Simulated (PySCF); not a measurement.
Gas-phase reaction: 2 ClF + Si3O3 → SiOF2 + 2 SiCl + O2

Method: PySCF energies plus ideal-gas RRHO corrections (1 bar). † marks an energy on the PBE0/def2-TZVP geometry and frequencies. MP2 freezes the core. Open shells (unrestricted): SiCl (multiplicity 2), O2 (multiplicity 3); the rest are closed-shell singlets. Spin-orbit splitting is ignored; it lowers the true energy and changes the entropy of SiCl. B3LYP is the form with VWN-RPA correlation. Si3O3, SiOF2: computed as isolated molecules; such fragments, hydroxides, amides, oligomers or adducts are transient or little studied in the gas. MP2 isn't extrapolated to the basis-set limit.

B3LYP/def2-TZVP† gives ΔH°(298 K) = 223 kJ.

Problem. What do ωB97M-V/def2-TZVP†, r2SCAN/def2-TZVP†, MP2/def2-SVP† give?

Solution. ωB97M-V/def2-TZVP†: 292 kJ; r2SCAN/def2-TZVP†: 185 kJ; MP2/def2-SVP†: 170 kJ. For scale, ΔH°(298 K) is 223 kJ at this level, 292 kJ at ωB97M-V/def2-TZVP†, and runs from 52 to 589 kJ over the 20 levels computed.
